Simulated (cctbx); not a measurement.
# Interatomic vectors of LaSc2Ni9

Space group P4/mbm (no. 127), a = 8.1080 Å, b = 8.1080 Å, c = 4.8480 Å, α = 90.00°, β = 90.00°, γ = 90.00°, content La2 Ni18 Sc4.

Simulated single-crystal data (cctbx): Mo Kα, λ = 0.71073 Å, to d = 0.8 Å, 70 % of the full sphere, strongest reflection 40000 counts, noise from counting, a 2 % proportional error and a noise floor of 8 counts (s.d.); no absorption.

Patterson synthesis, origin scaled to 1000:

```text
Patterson group P 4/m m m
      u       v       w   height  length (A)
  0.000   0.000   0.000   1000.0     0.00
  0.500   0.500   0.000    370.0     5.73
  0.000   0.500   0.500    262.7     4.72
  0.000   0.000   0.500    229.7     2.42
  0.067   0.195   0.500    152.6     2.94
  0.133   0.500   0.000    151.2     4.19
  0.145   0.500   0.500    131.4     4.87
  0.348   0.348   0.500    124.3     4.67
  0.303   0.421   0.500    122.8     4.86
  0.175   0.321   0.239    121.5     3.18
  0.379   0.379   0.268    116.2     4.54
  0.136   0.387   0.000    106.7     3.32
  0.360   0.360   0.000    105.0     4.13
  0.000   0.265   0.260     93.0     2.49
```

**Question.** Which atom pairs make the peaks, and where is the heaviest atom?

A peak at u stands for all pairs with xi − xj = u, with weight Σ ZiZj against Σ Z² = 22374 at the origin. Peak heights follow these weights only roughly, since form factors, motion and series ripples differ, all vectors within 0.55 Å of a peak are counted as merged into it though the farther ones add only part of their weight, and F(000) is left out, which lowers the whole map:

| u | v | w | shortest length (Å) | height | 1000 ΣZiZj/ΣZ² | pairs in the cell |
| --- | --- | --- | --- | --- | --- | --- |
| 0.500 | 0.500 | 0.000 | 5.73 | 370 | 361 | 2 × La–La, 2 × Ni–Ni |
| 0.000 | 0.500 | 0.500 | 4.72 | 263 | 285 | 4 × La–Ni |
| 0.000 | 0.000 | 0.500 | 2.42 | 230 | 280 | 8 × Ni–Ni |
| 0.067 | 0.195 | 0.500 | 2.94 | 153 | 195 | 2 × La–Ni, 2 × Ni–Sc |
| 0.133 | 0.500 | 0.000 | 4.19 | 151 | 210 | 6 × Ni–Ni |
| 0.145 | 0.500 | 0.500 | 4.87 | 131 | 140 | 4 × Ni–Ni |
| 0.348 | 0.348 | 0.500 | 4.67 | 124 | 228 | 6 × Ni–Sc, 2 × Ni–Ni |
| 0.303 | 0.421 | 0.500 | 4.85 | 123 | 143 | 2 × La–Ni |
| 0.175 | 0.321 | 0.239 | 3.18 | 122 | 143 | 2 × La–Ni |
| 0.379 | 0.379 | 0.268 | 4.54 | 116 | 140 | 4 × Ni–Ni |

The table stops at ten peaks or at a height of 45, below which ripples compete. In the model behind the data La, the heaviest element, has 1 independent site: (0, 0, 0), up to an allowed shift of origin; the La–La vectors are differences of these positions and their symmetry mates. The whole model:

| atom | mult. | x | y | z | Ueq (Å²) |
| --- | --- | --- | --- | --- | --- |
| La1 | 2 | 0 | 0 | 0 | 0.0132 |
| Ni1 | 8 | 0.3215 | 0.1785 | 0.2418 | 0.0132 |
| Ni2 | 8 | 0.9320 | 0.7932 | 1/2 | 0.0154 |
| Ni3 | 2 | 0 | 1/2 | 1/2 | 0.0136 |
| Sc1 | 4 | 0.8741 | 0.6259 | 0 | 0.0157 |

This is a model crystal, built by substitution and not relaxed, with assumed displacement parameters.

Cost of the run (cctbx, Patterson map, LaSc2Ni9): 0.34 s of wall time on 1 thread of Arm Neoverse N1, shared host.

[Logs are printed without paths, hosts, clocks, repeated set-up lines and the standing remarks that a program may print on its own settings, such as how far it seeks lower states.]
